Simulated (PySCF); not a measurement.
B3LYP has the VWN-RPA correlation part, as in Gaussian. 

Z-matrix (Å, degrees):
```
C
N 1 1.2645
H 2 1.0172 1 113.06
H 1 1.0949 2 124.35 3 -0.01
C 1 1.4990 4 116.40 2 179.96
H 5 1.0997 1 108.28 4 57.46
H 5 1.0997 6 106.31 1 116.17
O 5 1.4009 6 110.56 7 120.03
H 8 0.9722 5 105.94 6 121.27
```
Charge 0, spin multiplicity 1.

Q: Predict the LUMO, HOMO, HOMO–LUMO gap, total energy and dipole moment from B3LYP-D3(BJ)/def2-TZVP in PySCF.

A: 
```
Item                  Value
-------------  ------------
LUMO               -0.71 eV
HOMO               -7.58 eV
HOMO–LUMO gap       6.87 eV
total energy   -209.2686 Ha
dipole moment        3.17 D
```
